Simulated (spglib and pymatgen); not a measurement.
Total pair distribution g(r) of the ideal crystal, all pairs weighted alike, broadened by a Gaussian of σ = 0.08 Å:

| r (Å) | g(r) |
|---|---|
| 1.6 | 0.00 |
| 1.7 | 0.19 |
| 1.8 | 1.88 |
| 1.9 | 4.37 |
| 2.0 | 2.43 |
| 2.1 | 0.32 |
| 2.2 | 0.01 |
| 2.3 | 0.00 |
| 2.4 | 0.01 |
| 2.5 | 0.26 |
| 2.6 | 2.06 |
| 2.7 | 4.20 |
| 2.8 | 2.31 |
| 2.9 | 0.33 |
| 3.0 | 0.01 |
| 3.1 | 0.00 |
| 3.2 | 0.00 |
| 3.3 | 0.00 |
| 3.4 | 0.00 |
| 3.5 | 0.00 |
| 3.6 | 0.05 |
| 3.7 | 0.66 |
| 3.8 | 2.06 |
| 3.9 | 1.53 |
| 4.0 | 0.28 |
| 4.1 | 0.30 |
| 4.2 | 2.16 |
| 4.3 | 3.53 |
| 4.4 | 1.25 |
| 4.5 | 0.27 |
| 4.6 | 1.59 |
| 4.7 | 3.03 |
| 4.8 | 1.21 |
| 4.9 | 0.10 |
| 5.0 | 0.00 |
| 5.1 | 0.00 |
| 5.2 | 0.06 |
| 5.3 | 0.77 |
| 5.4 | 2.23 |
| 5.5 | 1.37 |
| 5.6 | 0.66 |
| 5.7 | 2.13 |
| 5.8 | 2.03 |
| 5.9 | 0.69 |
| 6.0 | 1.41 |

### Question
Pick the candidate that matches the pair distribution.
A. Sm2ReO5, P4/n, origin choice 1 (No. 85), a = b = 8.6493 Å, c = 5.7606 Å, α = β = γ = 90.00°
B. VReO4, C2/m (No. 12), a = 9.3922 Å, b = 5.6219 Å, c = 4.7292 Å, α = γ = 90.00°, β = 91.47°
C. ReWO6, Fm-3m (No. 225), a = b = c = 7.6653 Å, α = β = γ = 90.00°
D. MoWO6, Cm (No. 8), a = 9.4512 Å, b = 5.4901 Å, c = 5.5339 Å, α = γ = 90.00°, β = 125.56°

### Answer
C, ReWO6, Fm-3m (No. 225), a = b = c = 7.6653 Å, α = β = γ = 90.00°

Other candidates: VReO4, DFT-relaxed, Materials Project mp-1276532; MoWO6, DFT-relaxed, Materials Project mp-1397292; Sm2ReO5, DFT-relaxed, Materials Project mp-17741.

The structure is the DFT-relaxed one (GGA, GGA+U or r2SCAN) of Materials Project entry mp-1404693. (spglib and pymatgen; tolerance 0.01 Å.)
